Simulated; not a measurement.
The lowest singlet and triplet of C2H4 (SMILES [CH]C); geometries from B3LYP-D3(BJ)/def2-TZVP, each state relaxed from the structure named, with no frequency check.
Singlet (charge 0, multiplicity 1):
```csv
atom,x (Å),y (Å),z (Å)
C,0.7592,-0.4155,0.0414
C,-0.5569,0.1806,-0.0839
H,1.4807,0.4228,0.1017
H,-0.6487,0.2931,1.0300
H,-1.3622,-0.4943,-0.3768
H,-0.6836,1.1877,-0.4998
```
Triplet (charge 0, multiplicity 3):
```
atom    x (Å)    y (Å)    z (Å)
----  -------  -------  -------
C      0.7933  -0.2888  -0.1091
C     -0.5941   0.1385   0.0437
H      1.7528   0.1411   0.1400
H     -0.8648   0.2982   1.0975
H     -1.2831  -0.6138  -0.3522
H     -0.8003   1.0760  -0.4929
```

A positive gap puts the triplet lower; no zero-point energy. R- takes a restricted singlet. U- takes an unrestricted singlet (broken symmetry where lower, unprojected). The triplet is unrestricted in single-reference levels. Active spaces average the two states.

Frozen-core correlation.

Run with an electronic-structure code (Gaussian orbitals). Each number belongs to the level named beside it.

```json
[
 {"level": "U-r2SCAN/def2-TZVPP (spin-contaminated)", "gap E(singlet) − E(triplet), adiabatic (kJ/mol)": "38.4"},
 {"level": "R-B3LYP/def2-TZVPP", "gap E(singlet) − E(triplet), adiabatic (kJ/mol)": "19.8"},
 {"level": "U-B3LYP/def2-TZVPP (spin-contaminated)", "gap E(singlet) − E(triplet), adiabatic (kJ/mol)": "16.4"},
 {"level": "U-PBE0/def2-TZVPP (spin-contaminated)", "gap E(singlet) − E(triplet), adiabatic (kJ/mol)": "31.5"},
 {"level": "U-MP2/cc-pVDZ (spin-contaminated)", "gap E(singlet) − E(triplet), adiabatic (kJ/mol)": "47.1"},
 {"level": "U-CCSD(T)/cc-pVQZ (spin-contaminated)", "gap E(singlet) − E(triplet), adiabatic (kJ/mol)": "17.9"},
 {"level": "SA-CASSCF(2,2)/cc-pVDZ", "gap E(singlet) − E(triplet), adiabatic (kJ/mol)": "53.4"},
 {"level": "SA-CASSCF(2,2)/cc-pVTZ", "gap E(singlet) − E(triplet), adiabatic (kJ/mol)": "___"},
 {"level": "SC-NEVPT2 on SA-CASSCF(2,2)/cc-pVDZ", "gap E(singlet) − E(triplet), adiabatic (kJ/mol)": "___"}
]
```

**Question.** Some entries are withheld; supply them.

**Answer.** 
- SA-CASSCF(2,2)/cc-pVTZ, gap E(singlet) − E(triplet), adiabatic (kJ/mol): 49.2
- SC-NEVPT2 on SA-CASSCF(2,2)/cc-pVDZ, gap E(singlet) − E(triplet), adiabatic (kJ/mol): 33.6

Doubts at one or more of the structures used: a restricted determinant that unrestricted orbitals would lower (R-B3LYP/def2-TZVPP); T1 above 0.05 (U-CCSD(T)/cc-pVQZ (spin-contaminated)).

The program is a first-principles code.
